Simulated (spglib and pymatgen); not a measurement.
Simulated powder pattern, Co Kα, λ = 1.79026 Å (kinematic, ideal powder, no thermal factors, no anomalous dispersion; the 14 strongest lines at most, above 1 %, up to 2θ = 90°):

```tsv
2θ (°)	I/Imax (%)
20.38	18
39.16	39
40.12	47
40.23	51
40.37	66
41.48	35
45.50	12
46.66	13
49.96	100
54.35	13
54.96	16
56.33	10
58.09	11
73.99	20
```

Q: Which structure gives this pattern?
A) Y2Sn5Rh3, Cmc2₁ (No. 36), a = 4.4200 Å, b = 26.4322 Å, c = 7.2151 Å, α = β = γ = 90.00°
B) Y3(GeRh)2, Pbcm (No. 57), a = 5.5734 Å, b = 7.7965 Å, c = 13.2515 Å, α = β = γ = 90.00°
C) Y2Ge5Rh3, C2/c (No. 15), a = 11.5736 Å, b = 12.0842 Å, c = 5.9535 Å, α = γ = 90.00°, β = 119.02°
D) YRhO3, Pnma (No. 62), a = 5.7587 Å, b = 7.5805 Å, c = 5.2268 Å, α = β = γ = 90.00°

A: C, Y2Ge5Rh3, C2/c (No. 15), a = 11.5736 Å, b = 12.0842 Å, c = 5.9535 Å, α = γ = 90.00°, β = 119.02°

Other candidates: Y3(GeRh)2, DFT-relaxed, Materials Project mp-1207848; YRhO3, DFT-relaxed, Materials Project mp-1207629; Y2Sn5Rh3, DFT-relaxed, Materials Project mp-30864.

Structure: Materials Project mp-1106022, relaxed with DFT. Worked out with spglib and pymatgen to 0.01 Å.
